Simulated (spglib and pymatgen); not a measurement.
## Na3Cd structure problem

Na3Cd: tetragonal, a = 5.1690 Å, b = 5.1690 Å, c = 8.7434 Å, α = 90.00°, β = 90.00°, γ = 90.00°.

### Question
Give the spacings of the planes (-1 2 0) and (320) and the angle between them.

### Answer
d(-1 2 0) = 2.312 Å, d(320) = 1.434 Å, angle between normals 82.9°; both lie in the zone [0 0 -1].

### Question
Give the spacings of the planes (0 -1 1) and (301) and the angle between them.

### Answer
d(0 -1 1) = 4.450 Å, d(301) = 1.690 Å, angle between normals 84.4°; both lie in the zone [-1 3 3].

### Question
Give the spacings of the planes (131) and (0 3 -2) and the angle between them.

### Answer
d(131) = 1.607 Å, d(0 3 -2) = 1.603 Å, angle between normals 36.9°; both lie in the zone [-9 2 3].

The structure is the DFT-relaxed one (GGA, GGA+U or r2SCAN) of Materials Project entry mp-1186031. Analysis: spglib and pymatgen, 0.01 Å.
